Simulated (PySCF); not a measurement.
Ge(Me)2 (C2H6Ge), SMILES [Ge]([CH3])[CH3] (connectivity only; charge and spin as stated), neutral, multiplicity 1.

Coordinates come from a PBE-D3(BJ)/def2-SVP optimisation.

Method: HF/def2-TZVPD (PySCF).

Symmetry labels are those of the subgroup C2 that the program uses (full group C2).

Computed valence orbital energies around the gap with their symmetry:
```csv
orbital,symmetry,energy (eV)
HOMO−7,B,-24.66
HOMO−6,A,-16.45
HOMO−5,A,-15.22
HOMO−4,B,-14.96
HOMO−3,B,-14.51
HOMO−2,A,-14.41
HOMO−1,B,-10.91
HOMO,A,-8.35
LUMO,B,0.88
LUMO+1,A,2.07
LUMO+2,B,2.27
LUMO+3,A,2.80
```
